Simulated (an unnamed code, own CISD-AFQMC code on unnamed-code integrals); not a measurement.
CH2O, SMILES `[CH]O` (excited triplet; H–C–O–H torsion 102°) (charge 0, multiplicity 3). This triplet is an excited state, 0.95 eV above the relaxed singlet at the level composite: frozen-core CCSD(T) with HF/cc-pVQZ and the correlation energy extrapolated as X^-3 from cc-pVTZ and cc-pVQZ, plus phaseless AFQMC minus CCSD(T) in cc-pVTZ // PBE0-D3(BJ)/def2-TZVP (unnamed code).

Cartesian coordinates (Å):
```xyz
4

C      0.5525     0.2758    -0.2387
O     -0.6646     0.2921     0.2863
H      1.3879    -0.2998     0.1636
H     -1.2758    -0.2682    -0.2112
```
Charge 0, spin multiplicity 3.

Frozen-core correlation energies in cc-pVTZ at a geometry from PBE0-D3(BJ)/def2-TZVP, on an HF energy of -113.82591 Ha (<S^2> = 2.01). Wave-function levels are from the unnamed code, the walk from an own CISD-AFQMC code on the unnamed code integrals (time step 0.005/Ha, trial state from CCSD amplitudes, largest double 0.02).

```tsv
level	correlation energy (mHa)
MP2	-353.6
CCSD	-370.4
CCSD(T)	-383.4
```

**Question.** What correlation energy does phaseless AFQMC give, and where does it lie among these levels?

**Answer.** -384.2 ± 0.3 mHa (one standard error). AFQMC minus each level: MP2 -30.6 mHa, CCSD -13.8 mHa, CCSD(T) -0.7 mHa.
